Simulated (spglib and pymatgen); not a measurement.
```yaml
crystal:
  lattice:
    - [3.88857, 0.00000, 0.00000]
    - [0.00000, 3.88857, 0.00000]
    - [0.00000, 0.00000, 7.02151]
  atoms:
    - { symbol: Gd, position: [0.00000, 0.50000, 0.32519] }
    - { symbol: Gd, position: [0.50000, 0.00000, 0.67481] }
    - { symbol: Co, position: [0.00000, 0.00000, 0.00000] }
    - { symbol: Co, position: [0.50000, 0.50000, 0.00000] }
    - { symbol: Si, position: [0.00000, 0.50000, 0.82528] }
    - { symbol: Si, position: [0.50000, 0.00000, 0.17472] }
```

Q: Give the reciprocal lattice vectors (with 2π) and the volume of the Brillouin zone.

A: rows in 1/Å:
```
1.6158  0.0000  0.0000
0.0000  1.6158  0.0000
0.0000  0.0000  0.8948
```

Zone volume 2.336 Å⁻³.

Q: How many irreducible k-points remain of a Γ-centred 9×9×5 mesh, with time reversal?

A: 45 of 405.

The structure is the DFT-relaxed one (GGA, GGA+U or r2SCAN) of Materials Project entry mp-1077133. By spglib and pymatgen, symprec 0.01 Å.
